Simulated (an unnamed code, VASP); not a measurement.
# Cross-check of Si2HF (H-SiSi-F chair, 1 layer) between VASP and the unnamed code

Wanted: the spread between two codes on one cell, functional and k mesh. Of the first pair: The structure shown is the start of the unnamed-code relaxation below; VASP solves that cell, so the two are compared at the walk's first step.

Main program and level: unnamed code; plane waves, with VASP 6.6.1 beside it; PBE.

### 1. Set-up

The cell holds 4 atoms: 1 F, 2 Si and 1 H. Its edges and angles: a = 3.663 Å, b = 3.663 Å, c = 20.840 Å, α = 90.0°, β = 90.0°, γ = 120.0°. Vacuum lies along c.

### 2. The unnamed code: relaxation, PBE

The unnamed code runs on its default PAW (the set named soft_2) files.

The two programs are compared at the cell with which this relaxation starts, whose forces are those of its first step.

input.yaml reads:

```yaml
crystal:
  lattice:
    - [3.663, 0.0, 0.0]
    - [-1.8315, 3.1722510541, 0.0]
    - [0.0, 0.0, 20.84]
  atoms:
    - { symbol: F, position: [0.6666666667, 0.3333333333, 0.4078694818] }
    - { symbol: Si, position: [0.6666666667, 0.3333333333, 0.4884836852] }
    - { symbol: Si, position: [0.3333333333, 0.6666666667, 0.5239923225] }
    - { symbol: H, position: [0.3333333333, 0.6666666667, 0.5921305182] }
kpoints:
  mp_grid: { grid: [12, 12, 1] }
hamiltonian:
  xc: pbe
scf:
  occupations: { method: fermi_dirac, width: 0.05 }
  convergence: { dr2_threshold: 1.0e-08 }
efield:
  axis: 3
  dipole_correction: true
  ramp_position: 0.97
  ramp_width: 0.04
relax:
  f_tol: 0.01
  cell: { fix: [c, alpha, beta] }
output:
  write_potential: true
  write_density: true
  volumetric_format: npy
```

Started as:

```console
dft run input.yaml --threads 4 --pin off --max-ram 8192MiB --backend cpu --events-out ev --progress --plain --runs-dir out
```

Numbers of over 12 decimals in the logs are rounded to 6 here.

What it wrote:

```text
Warning: relax.cell: scf.convergence.dr2_threshold = 1e-8 eV is looser than the 4e-10 eV advised for a relaxation that steers and ends on the stress (1e-10 eV for each atom of the cell: 4). What an SCF threshold leaves in a stress goes as its square root, and in the free energy as the threshold itself, and one threshold admits the most on a small cell: [figures from the program's tests cut] Set scf.convergence.dr2_threshold to 4e-10 eV or tighter. The threshold is an SCF's pass mark: one that does not reach it within its budget of iterations ends unconverged, or closes short of it on a stop that the run arms, and scf.convergence.dr2_threshold's page says what that costs each kind of run
Engine: dft, aarch64-unknown-linux-gnu
Pseudopotentials: kind: paw
Pseudopotential: F, paw, valence charge 7, recommended cutoff 420 eV (normal), F.paw
Pseudopotential: Si, paw, valence charge 4, recommended cutoff 420 eV (normal), Si.paw
Pseudopotential: H, paw, valence charge 1, recommended cutoff 420 eV (normal), H.paw
Functional definition: PBE
  parameter kappa = 0.804
  parameter beta = 0.066725
  exchange = pbe_x(kappa = kappa, mu = beta*pi^2/3)
  correlation = pbe_c(beta = beta)
Crystal: 4 atoms, lattice volume = 242.160 Å³
Basis set: ecut = 420 eV, 4701 PW (Γ), exchange–correlation on 50×50×288 points (8 copies of the dense FFT grid, shifted against one another)
Bands: 12, of which v1, the nominal top of the filled ones, is band 8 counted from 1 (7 counted from 0)
Symmetry: 6 space group operations
Space group: P3m1 (ITA 156), of the structure as read, at distance tolerance 6.2e-5 Å
k-points: 19 of 144 (time reversal used)
Non-local potential: F, projectors of the file, l = 0: 2, l = 1: 2, l = 2: 1
Non-local potential: Si, projectors of the file, l = 0: 2, l = 1: 2, l = 2: 2
Non-local potential: H, projectors of the file, l = 0: 2, l = 1: 1
PAW form: soft (Blöchl's): semilocal exchange-correlation on the pseudo side does not see the compensation charge
PAW one-centre angular grid: F, 110 points (default); XC on 64 Gauss nodes
PAW one-centre angular grid: Si, 110 points (default); XC on 64 Gauss nodes
PAW one-centre angular grid: H, 110 points (default); XC on 64 Gauss nodes
Initial density: superposition of atomic densities (neutral atoms: chi_scale 0, normalization atom), corrected by the library's trained network
Initial wavefunctions: pseudopotential atomic-orbital guess
Functional: x = pbe(κ = 0.804, μ = 0.219515), c = pbe(β = 0.066725)
SCF iter   1: F=—  HF=-2096.037998 eV  |F-HF|=—  |Δ(HF+E_count)|=         —  Δρ=1.97e-3  dr2=2.78e-2  ethr=1.77e-3  p=0.187 e·Å  D=1.40e-1 V/Å  ΔV_dip=-2.91 eV  dr2_dipole=2.29e-3  V_vac-E_F(+/−)=3.31/6.23 eV  ⟨swp⟩=8.9  Hψ=2066  notcnv=0
efield: sawtooth ramp at fractional position 0.9700 (set: `efield.ramp_position`, or a place that a band, a saddle search or an elastic batch's reference lends), width 0.0400; the density the first Hamiltonian is built on has a dipole p = 0.187 e·Å; the dipole correction subtracts the counter field D = 1.40e-1 V/Å, which shifts the + side's vacuum level by -2.91 eV against the − side's; the planar-averaged density in the ramp window peaks in size at 5.6e-6 e/Å³
preconditioner: auto → none  [insulator: Δε(μ)=1.538 eV  Ē_g=9.288 eV  σ=0.050 eV  W_gap=1.00  n_scr=10 (ndim 8)  ℏωp=8.9 eV  f_vac=0.706  D(μ)=0.00/eV (n_scr^D=0)  ε∞_Penn≈1.9]
SCF iter   2: F=—  HF=-2096.041614 eV  |F-HF|=—  |Δ(HF+E_count)|=   3.62e-3  Δρ=1.93e-3  dr2=3.63e-2  ethr=1.74e-4  p=0.148 e·Å  D=1.11e-1 V/Å  ΔV_dip=-2.30 eV  dr2_dipole=7.09e-3  V_vac-E_F(+/−)=3.73/6.04 eV  ⟨swp⟩=4.2  Hψ=623  notcnv=0
SCF iter   3: F=—  HF=-2096.033947 eV  |F-HF|=—  |Δ(HF+E_count)|=   7.67e-3  Δρ=8.11e-4  dr2=2.11e-3  ethr=1.74e-4  p=0.181 e·Å  D=1.35e-1 V/Å  ΔV_dip=-2.82 eV  dr2_dipole=1.45e-4  V_vac-E_F(+/−)=3.49/6.31 eV  ⟨swp⟩=3.2  Hψ=418  notcnv=0
SCF iter   4: F=—  HF=-2096.034133 eV  |F-HF|=—  |Δ(HF+E_count)|=   1.86e-4  Δρ=3.52e-4  dr2=2.73e-4  ethr=1.32e-5  p=0.179 e·Å  D=1.34e-1 V/Å  ΔV_dip=-2.79 eV  dr2_dipole=3.49e-7  V_vac-E_F(+/−)=3.54/6.33 eV  ⟨swp⟩=2.3  Hψ=494  notcnv=0
SCF iter   5: F=—  HF=-2096.034272 eV  |F-HF|=—  |Δ(HF+E_count)|=   1.39e-4  Δρ=5.83e-5  dr2=7.12e-6  ethr=1.70e-6  p=0.180 e·Å  D=1.35e-1 V/Å  ΔV_dip=-2.80 eV  dr2_dipole=7.18e-8  V_vac-E_F(+/−)=3.56/6.36 eV  ⟨swp⟩=2.2  Hψ=401  notcnv=0
SCF iter   6: F=—  HF=-2096.034240 eV  |F-HF|=—  |Δ(HF+E_count)|=   3.20e-5  Δρ=1.73e-5  dr2=4.66e-7  ethr=4.45e-8  p=0.180 e·Å  D=1.35e-1 V/Å  ΔV_dip=-2.81 eV  dr2_dipole=7.51e-9  V_vac-E_F(+/−)=3.56/6.37 eV  ⟨swp⟩=2.1  Hψ=412  notcnv=0
[...]
SCF iter   4: F=—  HF=-2096.458270 eV  |F-HF|=—  |Δ(HF+E_count)|=   1.16e-6  Δρ=9.36e-6  dr2=1.70e-7  ethr=2.58e-8  p=0.140 e·Å  D=9.13e-2 V/Å  ΔV_dip=-1.90 eV  dr2_dipole=1.59e-8  V_vac-E_F(+/−)=4.06/5.96 eV  ⟨swp⟩=1.8  Hψ=263  notcnv=0
SCF iter   5: F=—  HF=-2096.458270 eV  |F-HF|=—  |Δ(HF+E_count)|=   1.02e-8  Δρ=2.71e-6  dr2=1.12e-8  ethr=1.06e-9  p=0.140 e·Å  D=9.14e-2 V/Å  ΔV_dip=-1.90 eV  dr2_dipole=4.09e-11  V_vac-E_F(+/−)=4.06/5.96 eV  ⟨swp⟩=2.2  Hψ=348  notcnv=0
SCF iter   6: F=-2096.458270 eV  HF=-2096.458270 eV  |F-HF|=1.31e-9  |Δ(HF+E_count)|=   8.31e-9  Δρ=1.05e-6  dr2=1.16e-9  ethr=6.25e-11  p=0.140 e·Å  D=9.14e-2 V/Å  ΔV_dip=-1.90 eV  dr2_dipole=4.57e-15  V_vac-E_F(+/−)=4.06/5.96 eV  ⟨swp⟩=8.7  Hψ=1374  notcnv=0
SCF 8 converged in 6 iterations: F = -2096.458270 eV  dr2 = 1.16e-9
relax step   8: F+E_penalty+E_count = -2096.45826969 eV  Δ(F+E_penalty+E_count) = +1.512e-4 eV  max|allowed force component| = 1.836e-3 eV/Å  Δτ_max = 0.0013 Å  P = +0.002 GPa  Ω = 277.749 Å³  energy of the carried Pulay correction = -1.379e-3 eV  fix = [c, alpha, beta]  reactions: c +0.004 GPa  (6 SCF iters, accepted)
iter 1 solved again at ethr=1.17e-6 eV; its pass at ethr=3.10e-3 eV (dr2=1.87e-4 eV) is discarded
SCF iter   1: F=—  HF=-2096.459185 eV  |F-HF|=—  |Δ(HF+E_count)|=         —  Δρ=5.12e-5  dr2=7.89e-7  ethr=1.17e-6  p=0.140 e·Å  D=9.14e-2 V/Å  ΔV_dip=-1.90 eV  dr2_dipole=2.47e-10  V_vac-E_F(+/−)=4.06/5.96 eV  ⟨swp⟩=3.3  Hψ=2618  notcnv=0
efield: sawtooth ramp at fractional position 0.9700 (set: `efield.ramp_position`, or a place that a band, a saddle search or an elastic batch's reference lends), width 0.0400; the density the first Hamiltonian is built on has a dipole p = 0.140 e·Å; the dipole correction subtracts the counter field D = 9.14e-2 V/Å, which shifts the + side's vacuum level by -1.90 eV against the − side's; the planar-averaged density in the ramp window peaks in size at 2.4e-6 e/Å³
preconditioner: auto → none  [insulator: Δε(μ)=1.640 eV  Ē_g=9.261 eV  σ=0.050 eV  W_gap=1.00  n_scr=10 (ndim 8)  ℏωp=8.3 eV  f_vac=0.713  D(μ)=0.00/eV (n_scr^D=0)  ε∞_Penn≈1.8]
SCF iter   2: F=—  HF=-2096.459528 eV  |F-HF|=—  |Δ(HF+E_count)|=   3.44e-4  Δρ=2.30e-5  dr2=2.44e-7  ethr=4.93e-9  p=0.140 e·Å  D=9.14e-2 V/Å  ΔV_dip=-1.90 eV  dr2_dipole=2.59e-9  V_vac-E_F(+/−)=4.06/5.96 eV  ⟨swp⟩=2.8  Hψ=434  notcnv=0
SCF iter   3: F=—  HF=-2096.459626 eV  |F-HF|=—  |Δ(HF+E_count)|=   9.72e-5  Δρ=1.18e-5  dr2=1.36e-7  ethr=1.52e-9  p=0.140 e·Å  D=9.13e-2 V/Å  ΔV_dip=-1.90 eV  dr2_dipole=1.56e-8  V_vac-E_F(+/−)=4.06/5.96 eV  ⟨swp⟩=2.1  Hψ=344  notcnv=0
SCF iter   4: F=—  HF=-2096.459660 eV  |F-HF|=—  |Δ(HF+E_count)|=   3.47e-5  Δρ=3.01e-6  dr2=5.61e-8  ethr=8.51e-10  p=0.140 e·Å  D=9.14e-2 V/Å  ΔV_dip=-1.90 eV  dr2_dipole=1.00e-8  V_vac-E_F(+/−)=4.06/5.96 eV  ⟨swp⟩=2.1  Hψ=350  notcnv=0
SCF iter   5: F=-2096.459665 eV  HF=-2096.459664 eV  |F-HF|=1.11e-6  |Δ(HF+E_count)|=   3.56e-6  Δρ=1.16e-6  dr2=1.72e-9  ethr=6.25e-11  p=0.140 e·Å  D=9.14e-2 V/Å  ΔV_dip=-1.90 eV  dr2_dipole=1.36e-10  V_vac-E_F(+/−)=4.06/5.96 eV  ⟨swp⟩=10.2  Hψ=1785  notcnv=0
SCF 9 converged in 5 iterations: F = -2096.459665 eV  dr2 = 1.72e-9
relax step   9: F+E_penalty+E_count = -2096.45966507 eV  Δ(F+E_penalty+E_count) = -1.395e-3 eV  max|allowed force component| = 1.701e-3 eV/Å  Δτ_max = 0.0000 Å  P = +0.005 GPa  Ω = 277.749 Å³  fix = [c, alpha, beta]  reactions: c +0.003 GPa  stress off target by 5.52e-3 GPa on what of the cell is left free  SCF on the basis re-selected at this cell (its energy is not comparable with the rows above)  (5 SCF iters)
basis re-selected at this cell: Δ(F+E_penalty+E_count) = -1.395e-3 eV, ΔP = +0.003 GPa vs the last step (what re-selecting the basis moved, of the pressure what is left beyond the Pulay correction that the steps carried, after the strain that the cell walked since its last selection, with what the two solves' SCF thresholds leave and, on support functions, any second-order correction that the steps lacked; it is no m [...]
WARN: The output density's exchange-correlation potential varies sharply where the density is thin. Do not read a vacuum level from v_tot or v_xc, or from such a field of the output density. On a cell that repeats whose density bears no net charge and no dipole along the vacuum's axis use v_es (v_loc + v_h of the components); under efield.dipole_correction with no amplitude use v_es + v_field, which holds any externa [...]
SCF converged after 5 iterations
Free energy (F): -2096.459665 eV
Harris-Foulkes:  -2096.459664 eV  (|F-HF|=1.11e-6)
Internal energy: -2096.459665 eV  (E = F + TS)
E sigma→0 (E₀):  -2096.459665 eV
Fermi energy:    -2.932511 eV
Dipole field:    D = 0.091340 V/Å  (p = 0.140202 e·Å, saw-weighted, corrected)
Work function:   Φ+ = 4.0589 eV   Φ− = 5.9625 eV
Levels:          The Fermi level and band energies are counted from a zero that moves with the ramp; work functions are not
--- Per-component energies (eV) ---
  E_band       = -177.585176
  E_kinetic    = 300.684234
  E_local      = -4655.040429  (includes V_loc(G=0)·N_el)
  E_nonlocal   = 126.075611
  E_hartree    = 2163.858982
  E_xc         = -198.223577
  E_vxc        = -206.020138  (∫ρ·V_xc dr)
  E_paw        = -1226.599957  (= ΣΔE_a)
  E_vpaw       = -71.668034  (= ΣTr[D̂ρ^β])
  E_aug_tail   = 0.000843  (compensation charges beyond the density's cutoff)
  E_efield     = 0.006403  (sawtooth field / dipole correction)
  E_vefield    = 0.663003  (∫n·V_field dr)
  E_ewald      = 1392.778226
  E_smearing   = -0.000000  (= −TS)
  E_closure    = -0.000000  (closes the sum)
  Σ components = -2096.459665   (vs F -2096.459665, Δ=0.00e0)
--- Forces (eV/Å), atoms counted from 1 ---
  atom   1  F     -0.00000000    -0.00000000    -0.00119634
  atom   2  Si     0.00000000     0.00000000     0.00097419
  atom   3  Si     0.00000000    -0.00000000    -0.00147199
  atom   4  H      0.00000000    -0.00000000     0.00170289
  max |Σ_I F_I| component: 8.76e-6 eV/Å
--- Stress (GPa, compression-positive) ---
        0.005516       0.000000      -0.000000
        0.000000       0.005516       0.000000
       -0.000000       0.000000       0.002645
  P = ⅓ Tr σ = 0.0046 GPa (0.046 kbar)
--- Band table (eV; the first three rows and the last of 19) ---
  k-point 0: bands = [... 4 lower, -8.5572, -7.7372, -3.7744, -3.7744, -2.1340, 0.0155, 0.0788, 0.0788]
  k-point 1: bands = [... 4 lower, -8.5665, -7.7133, -4.3703, -3.9088, -1.7623, -0.0626, 0.3019, 0.3626]
  k-point 2: bands = [... 4 lower, -8.5920, -7.6830, -5.3556, -4.2137, -1.4384, -0.2152, 0.8633, 1.1030]
  k-point 18: bands = [... 4 lower, -8.7798, -8.7084, -6.5884, -6.4250, -0.0387, 1.0956, 1.6865, 2.7965]
--- Relaxed structure (7 steps of the walk, 7 accepted, 2 SCFs on fresh bases) ---
  F+E_penalty+E_count = -2096.45966507 eV   max|allowed force component| = 1.701e-3 eV/Å   (the final SCF, on the basis selected at the relaxed cell)
  cell:  # Å, volume = 277.7486 Å³
    - [3.922941, 0, 0]
    - [-1.961470, 3.397366, 0]
    - [0, 0, 20.84]
  atoms:
    - { symbol: F, position: [0.666667, 0.333333, 0.409791] }
    - { symbol: Si, position: [0.666667, 0.333333, 0.487624] }
    - { symbol: Si, position: [0.333333, 0.666667, 0.521444] }
    - { symbol: H, position: [0.333333, 0.666667, 0.593617] }
```

Elapsed: 12 s, on 4 threads of Arm Neoverse V2, shared host; peak memory 0.47 GiB.

(Continued in part 2 of 2.)

[Lines on the potential files, build, host, timing and source positions are cut from VASP's logs without a mark.]

[Logs are printed without paths, hosts, clocks, repeated set-up lines and the standing remarks that a program may print on its own settings, such as how far it seeks lower states.]

[Hosts, paths, dates, database ids (printed as entryN), source tags and the programs' standing remarks are cut or masked in the printed files.]

[VASP runs that did not converge can be left out without a line of their own.]
